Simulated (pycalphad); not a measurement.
An equivalent pycalphad script:

```python
from pycalphad import Database, equilibrium, calculate, variables as v
import numpy as np
db = Database('COST507.tdb')
comps = ['TI', 'AL', 'VA']
phases = ['AL11TI5', 'AL2TI', 'AL3M_D022', 'ALM_D019', 'ALTI', 'BCC_A2', 'FCC_A1', 'HCP_A3', 'LIQUID']
eq = equilibrium(db, comps, phases, {v.X('AL'): 0.7485, v.T: np.arange(2600, 499, -50), v.P: 101325, v.N: 1}, output=['HM', 'SM'])
```

Computed with pycalphad from the COST 507 light-alloy database (1999), at 1 atm. The database dates from 1999; later assessments differ in places, in temperatures and in the compounds included. Amounts are mole fractions of atoms. Diffusion is slow at the low end, where real alloys seldom reach equilibrium.

Results at three of the temperatures:

```
T = 2450.00 K, P = 101325 Pa, N = 1 mol of atoms
G = -186137 J/mol, H = 60904 J/mol, S = 100.83 J/(mol K)  (SER reference)
chemical potentials (J/mol): Ti -211772, Al -177524
phase             fraction      x(Ti)      x(Al)
LIQUID              1.0000     0.2515     0.7485
```

```
T = 1050.00 K, P = 101325 Pa, N = 1 mol of atoms
G = -72322 J/mol, H = -14105 J/mol, S = 55.44 J/(mol K)  (SER reference)
chemical potentials (J/mol): Ti -102833, Al -62070
phase             fraction      x(Ti)      x(Al)
AL3M_D022           0.9903     0.2507     0.7493
AL2TI               0.0097     0.3333     0.6667
```

```
T = 600.00 K, P = 101325 Pa, N = 1 mol of atoms
G = -51044 J/mol, H = -28201 J/mol, S = 38.07 J/(mol K)  (SER reference)
chemical potentials (J/mol): Ti -85142, Al -39588
phase             fraction      x(Ti)      x(Al)
AL3M_D022           0.9820     0.2500     0.7500
AL2TI               0.0180     0.3333     0.6667
```

Changes of the phase set, refined by bisection:

| T (K) | phases above | phases below |
|---|---|---|
| 1644.4 | liquid | AL3M_D022 + liquid |
| 1499.0 | AL3M_D022 + liquid | AL3M_D022 |
| 1134.5 | AL3M_D022 | AL2TI + AL3M_D022 |

Database names, with the compositions (at.%) that they take in these runs: AL3M_D022: Al 74 Ti 25; AL2TI: Al 67 Ti 33.
